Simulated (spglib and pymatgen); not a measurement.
**Cd₃Pt in I4/mmm**

Space group I4/mmm (No. 139); a = 4.152 Å, b = 4.152 Å, c = 8.631 Å, α = 90.00°, β = 90.00°, γ = 90.00°

```tsv
atom	site	symmetry	x	y	z
Cd	4d	-4m2	0.0000	0.5000	0.2500
Cd	2b	4/mmm	0.0000	0.0000	0.5000
Pt	2a	4/mmm	0.0000	0.0000	0.0000
```

Decompose the zone-centre vibrations into irreducible representations and say which are IR or Raman active.

Point group 4/mmm, 4 atoms in the primitive cell, 12 modes. Γ = B1g + Eg + 3A2u + 3Eu. Acoustic: A2u + Eu. IR active: 2A2u + 2Eu. Raman active: B1g + Eg. Silent: none. (Labels as in phonopy's character tables, standard setting.)

Coordinates from mp-1183641 of the Materials Project (computed, not measured). By spglib and pymatgen, symprec 0.01 Å.
